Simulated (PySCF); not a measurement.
Mean polarisability (bohr³) of eight silicon and germanium compounds: PBE beside r2SCAN, computed with PySCF for isolated molecules in the bases named; differences from unrounded values. The eight are the first of their class met in an unordered collection, after screening for sound electronic states; none was chosen by its value. Each molecule has one DFT geometry for both levels.

| molecule | basis | r2SCAN | PBE | difference |
|---|---|---|---|---|
| C3H6O2Si, SMILES C[C@H]1O[SiH2]C1=O | def2-TZVP | 67.3 | 69.3 | 2.1 |
| C₂H₉ClOSi₂, SMILES Cl[SiH2][SiH2]OCC | def2-TZVP | 96.4 | 99.6 | 3.2 |
| H8N2OSi2, SMILES N[SiH2][Si@@H](N)O | def2-TZVP | 74.7 | 77.6 | 2.9 |
| Si(CCH)2(Cl)(H) (C₄H₃ClSi), SMILES C#C[SiH](Cl)C#C | def2-TZVP | 77.6 | 79.6 | 2.0 |
| C3H7FSi, SMILES C1C(F)C[SiH2]1 | def2-TZVP | 61.2 | 62.8 | 1.6 |
| C2H10O2Si2, SMILES O[SiH2]CC[SiH2]O | def2-TZVP | 81.8 | 84.4 | 2.6 |
| C4H6OSi, SMILES C1C=C[SiH2]C1=O | def2-TZVP | 73.6 | 75.3 | 1.7 |
| Ge(OMe)(SiH3) (CH₆GeOSi), SMILES [SiH3][Ge][O]C (connectivity only; charge and spin as stated), neutral, multiplicity 1 | def2-TZVP | 83.6 | 85.7 | 2.1 |

PBE lies below r2SCAN in 0 and above it in 8 of the eight; the mean signed difference is 2.3 and the largest 3.2 bohr³.
